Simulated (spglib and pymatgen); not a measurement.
Space group Pnma (No. 62); a = 5.586 Å, b = 7.970 Å, c = 5.652 Å, α = 90.00°, β = 90.00°, γ = 90.00°

```
atom  site  symmetry       x       y       z
----  ----  --------  ------  ------  ------
Sr      4c       .m.  0.0244  0.2500  0.4967
Os      4a        -1  0.0000  0.0000  0.0000
O       4c       .m.  0.0058  0.7500  0.0695
O       8d         1  0.2839  0.0345  0.2170
```

All O atoms are moved by 0.15 Å along [110], the rest is kept.

Give the symmetry of the changed crystal and its independent sites.

Monoclinic, point group m (order 2, from 8), Pearson symbol mP20. (No energy is implied.) Sites in one of the equivalent settings:

Space group Pc (No. 7); a = 7.970 Å, b = 5.652 Å, c = 5.586 Å, α = 90.00°, β = 90.00°, γ = 90.00°

```tsv
atom	site	symmetry	x	y	z
Sr	2a	1	0.2500	0.2533	0.0244
Sr	2a	1	0.7500	0.2467	0.9756
Os	2a	1	0.0000	0.7500	0.0000
Os	2a	1	0.5000	0.2500	0.5000
O	2a	1	0.2346	0.1805	0.4787
O	2a	1	0.7346	0.3195	0.4904
O	2a	1	0.0191	0.5330	0.2685
O	2a	1	0.9501	0.0330	0.2007
O	2a	1	0.4501	0.5330	0.2685
O	2a	1	0.5191	0.0330	0.2007
```

Coordinates from mp-1105153 of the Materials Project (computed, not measured). Analysis: spglib and pymatgen, 0.01 Å.
